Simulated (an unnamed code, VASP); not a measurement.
# TiTeO: VASP beside the unnamed code, part 2 of 2

One calculation is typed for both programs; each brings its own data sets. How far apart do they land? Of the first pair: The structure shown is the start of the unnamed-code relaxation below; VASP solves that cell, so the two are compared at the walk's first step.

VASP 6.6.1 and the unnamed code.

So far: The structure; the unnamed code: relaxation, PBE; VASP: single point, PBE, start cell, pair 1.

### Step 3. VASP: single point, PBE, start cell, pair 1 (continued)

Level of this step: PBE, no spin polarisation; plane waves and PAW (Te, Ti_sv, O) (VASP).

Numbers of over 12 decimals in the logs are rounded to 6 here.

From OUTCAR (step 3):

```text
ion  position               nearest neighbor table
   1  0.667  0.333  0.372-   2 2.55   2 2.55   2 2.55
   2  0.000  0.000  0.314-   3 2.20   3 2.20   3 2.20   1 2.55   1 2.55   1 2.55
   3  0.333  0.667  0.276-   2 2.20   2 2.20   2 2.20

  LATTYP: Found a hexagonal cell.
 ALAT       =     3.2896480000
 C/A-ratio  =     8.9468949261

 Subroutine GETGRP returns: Found  6 space group operations
 (whereof  6 operations were pure point group operations)

The static configuration has the point symmetry C_3v.

 Found     12 irreducible k-points:

   k-points           NKPTS =     12   k-points in BZ     NKDIM =     12   number of bands    NBANDS=     18

   dimension x,y,z NGX =    24 NGY =   24 NGZ =  224
   dimension x,y,z NGXF=    48 NGYF=   48 NGZF=  448

   ENCUT  =  520.0 eV  38.22 Ry    6.18 a.u.   6.12  6.12 54.72*2*pi/ulx,y,z

   NELECT =      24.0000    total number of electrons

 k-points in reciprocal lattice and weights: Automatic mesh
   0.00000000  0.00000000  0.00000000       0.012
   0.11111111  0.00000000  0.00000000       0.074
   0.22222222  0.00000000  0.00000000       0.074
   0.33333333  0.00000000  0.00000000       0.074
   0.44444444  0.00000000  0.00000000       0.074
   0.11111111  0.11111111  0.00000000       0.074
   0.22222222  0.11111111  0.00000000       0.148
   0.33333333  0.11111111  0.00000000       0.148
   0.44444444  0.11111111  0.00000000       0.074
   0.22222222  0.22222222  0.00000000       0.074
   0.33333333  0.22222222  0.00000000       0.148
   0.33333333  0.33333333  0.00000000       0.025

 dipolmoment           0.000000      0.000000     -0.122403 electrons x Angstroem

 average (electrostatic) potential at core
       1 -97.5870       2 -84.9274       3 -78.4071

 E-fermi :  -3.0935

 k-point     1 :       0.0000    0.0000    0.0000
  band No.  band energies     occupation
    ...
      6     -16.6156      2.00000
      7      -8.3051      2.00000
      8      -6.4727      2.00000
      9      -6.4727      2.00000
     10      -5.5477      2.00000
     11      -2.6332      0.00020
     12      -2.6332      0.00020
     13      -2.4782      0.00001
     14      -2.4782      0.00001
     15      -2.3290      0.00000
    ...

 k-point     2 :       0.1111    0.0000    0.0000
  band No.  band energies     occupation
    ...
      8      -6.6852      2.00000
      9      -6.4277      2.00000
     10      -5.3246      2.00000
     11      -3.7204      1.99999
     12      -3.2095      1.82083
     13      -2.5317      0.00003
     14      -1.9700      0.00000
     15      -1.8544      0.00000
     16       0.4686      0.00000
     17       0.7720      0.00000
    ...

 k-point     3 :       0.2222    0.0000    0.0000
  band No.  band energies     occupation
    ...
      8      -6.9261      2.00000
      9      -6.3369      2.00000
     10      -5.6975      2.00000
     11      -4.9175      2.00000
     12      -3.7647      2.00000
     13      -2.7468      0.00195
     14      -1.6113      0.00000
     15      -1.5529      0.00000
     16      -0.4830      0.00000
     17       0.7682      0.00000
    ...

  Total        2.2971184      2.2971189      2.2500882      0.0000000      0.0000000      0.0000000
  in kB       13.3426677     13.3426702     13.0694957      0.0000000      0.0000000      0.0000000
  external PRESSURE =      13.2516112 kB  Pullay stress =       0.0000000 kB

  energy-cutoff  :      520.00
  volume of cell :      275.84
      direct lattice vectors                 reciprocal lattice vectors
     3.289648000  0.000000000  0.000000000     0.303983891  0.175505165  0.000000000
    -1.644824000  2.848919000  0.000000000     0.000000000  0.351010331  0.000000000
     0.000000000  0.000000000 29.432135000     0.000000000  0.000000000  0.033976468

 POSITION                                       TOTAL-FORCE (eV/Angst)
 -----------------------------------------------------------------------------------
      1.64482      0.94964     10.95040        -0.000000      0.000000      3.702189
      0.00000      0.00000      9.24511         0.000000      0.000000     -7.338836
      0.00000      1.89928      8.13434        -0.000000     -0.000000      3.636647
 -----------------------------------------------------------------------------------
    total drift:                               -0.000000     -0.001081     -0.000763

  FREE ENERGIE OF THE ION-ELECTRON SYSTEM (eV)
  ---------------------------------------------------
  free  energy   TOTEN  =       -19.6112482396 eV

  energy  without entropy=      -19.6019051965  energy(sigma->0) =      -19.60657672

 vacuum level on the upper side and lower side of the slab         1.242         3.606

 total charge
# of ion       s       p       d       tot
------------------------------------------
    1        1.395   2.131   0.075   3.601
    2        2.183   6.178   1.860  10.221
    3        1.579   3.281   0.000   4.861
--------------------------------------------------
tot          5.157  11.591   1.935  18.682

[... 3 further parts left out ...]
```

This run has no spin polarisation, so a moment on Ti, if there is one, isn't seen.

### Step 4. Differences

Known differences besides the potentials themselves: the unnamed code cuts the interaction across the vacuum, VASP repeats the sheet with a dipole correction (LDIPOL); the data sets hold 34 valence electrons in the unnamed code (on its default PAW (the set named soft_2) files) and 24 in VASP; the cutoff is 420 eV in the unnamed code and 520 eV in VASP. Total energies have different zeros and are not compared.

Forces (eV/Å; atoms numbered as in POSCAR):

```tsv
atom	unnamed code x, y, z	VASP x, y, z
Te1	0.000, 0.000, 3.671	0.000, 0.000, 3.702
Ti2	0.000, 0.000, -7.331	0.000, 0.000, -7.339
O3	0.000, 0.000, 3.659	0.000, 0.000, 3.637
```

The forces differ by 13 meV/Å r.m.s., which is 0.4 % of the r.m.s. force of 2.996 eV/Å (both taken over all components). Where the cell holds vacuum, a pressure given here is an average over it and none of the material.

### Step 5. The unnamed code: relaxation, PBE

This run makes the geometry at which the two programs are then compared.

The structure compared here is the end of the unnamed-code relaxation.

This is the run of step 2 again, met here at its other cell.

### Step 6. VASP: single point, PBE, relaxed cell, pair 2

The same cell, functional, mesh and smearing now go to VASP, with its own data sets.

Input file INCAR:

```
SYSTEM = TiTeO
PREC = Accurate
ENCUT = 520
EDIFF = 1E-06
NELM = 120
ISMEAR = -1
SIGMA = 0.05
LREAL = .FALSE.
ALGO = Normal
GGA = PE
NBANDS = 18
LASPH = .TRUE.
LORBIT = 11
LWAVE = .FALSE.
LCHARG = .FALSE.
ISIF = 2
LDIPOL = .TRUE.
IDIPOL = 3
DIPOL = 0.5 0.5 0.321
LVHAR = .TRUE.
GGA_COMPAT = .FALSE.
NELMDL = -8
```

Input file POSCAR:

```
TiTeO
1.0
    3.3288833723     -0.0000000058      0.0000000000
   -1.6644416811      2.8828975696      0.0000000000
    0.0000000000      0.0000000000     29.4321353335
Te Ti O
1 1 1
Direct
    0.6666666667      0.3333333333      0.3741138732
    0.0000000000      1.0000000000      0.3051702956
    0.3333333334      0.6666666666      0.2832641303
```

Input file KPOINTS:

```
Automatic mesh
0
Gamma
9 9 1
0 0 0
```

The projector-augmented-wave data sets are Te, Ti_sv and O (PBE family, release 64).

Command:

```bash
$ mpirun -np 1 vasp_std
```

What it wrote:

```text
[... set-up lines as in an earlier step ...]
 entering main loop
       N       E                     dE             d eps       ncg     rms          rms(c)
DAV:   1     0.189468448041E+03    0.18947E+03   -0.10976E+04   536   0.102E+03
DAV:   2     0.842285521675E+01   -0.18105E+03   -0.17645E+03   556   0.255E+02
DAV:   3    -0.242228119713E+02   -0.32646E+02   -0.32439E+02   692   0.103E+02
DAV:   4    -0.258769095614E+02   -0.16541E+01   -0.16474E+01   606   0.230E+01
[...]
DAV:  27    -0.210198336643E+02   -0.62975E-05   -0.45341E-07   420   0.415E-03    0.120E-03
DAV:  28    -0.210198346972E+02   -0.10329E-05   -0.41782E-08   386   0.168E-03    0.896E-04
DAV:  29    -0.210198353540E+02   -0.65679E-06   -0.35473E-08   340   0.133E-03
   1 F= -.21019835E+02 E0= -.21011133E+02  d E =-.174048E-01
```

Hardware: 1 MPI rank of Intel Xeon Platinum 8488C (Sapphire Rapids), shared host.

Parts of OUTCAR (step 6):

```text
  Total        0.0980777      0.0980777      0.0123075      0.0000000      0.0000000     -0.0000000
  in kB        0.5563284      0.5563284      0.0698124      0.0000000      0.0000000     -0.0000000
  external PRESSURE =       0.3941564 kB  Pullay stress =       0.0000000 kB

 POSITION                                       TOTAL-FORCE (eV/Angst)
 -----------------------------------------------------------------------------------
      1.66444      0.96097     11.01097         0.000000     -0.000000      0.014120
      0.00000      0.00000      8.98181         0.000000     -0.000000      0.008631
      0.00000      1.92193      8.33707        -0.000000      0.000000     -0.022751
 -----------------------------------------------------------------------------------
    total drift:                               -0.000001      0.000000     -0.000296

  FREE ENERGIE OF THE ION-ELECTRON SYSTEM (eV)
  ---------------------------------------------------
  free  energy   TOTEN  =       -21.0198353540 eV

  energy  without entropy=      -21.0024305916  energy(sigma->0) =      -21.01113297

[... 1 part as in an earlier step ...]

[... 2 further parts left out ...]
[key lines of the parts left out:]
E-fermi :  -1.5476
```

### Step 7. Differences

What differs besides the data sets and the points named for the pairs above, as far as they apply: the data sets hold 34 valence electrons in the unnamed code (on its default PAW (the set named soft_2) files) and 24 in VASP. Total energies have different zeros and are not compared.

The largest component of a force difference here is 22 meV/Å. Where the cell holds vacuum, a pressure given here is an average over it and none of the material.

### Step 8. Summary of results

```yaml
r_m_s_force_difference_single_point_pbe_start_cell_pair_1: 0.43 % of the r.m.s. force
r_m_s_force_difference_single_point_pbe_relaxed_cell_pair_2: 9.2 meV/Å
```

**Reading.** The r.m.s. force difference is 9.2 meV/Å (single point, PBE, relaxed cell, pair 2), within the 12 meV/Å picked in this series as the mark of a large difference. The data sets hold unlike numbers of valence electrons (34 in the unnamed code and 24 in VASP), so part of the differences may come from the potentials. How closely two codes agree says nothing of how well the functional describes the real material.

[Lines on the potential files, build, host, timing and source positions are cut from VASP's logs without a mark.]

[Logs are printed without paths, hosts, clocks, repeated set-up lines and the standing remarks that a program may print on its own settings, such as how far it seeks lower states.]

[Hosts, paths, dates, database ids (printed as entryN), source tags and the programs' standing remarks are cut or masked in the printed files.]

[VASP runs that did not converge can be left out without a line of their own.]
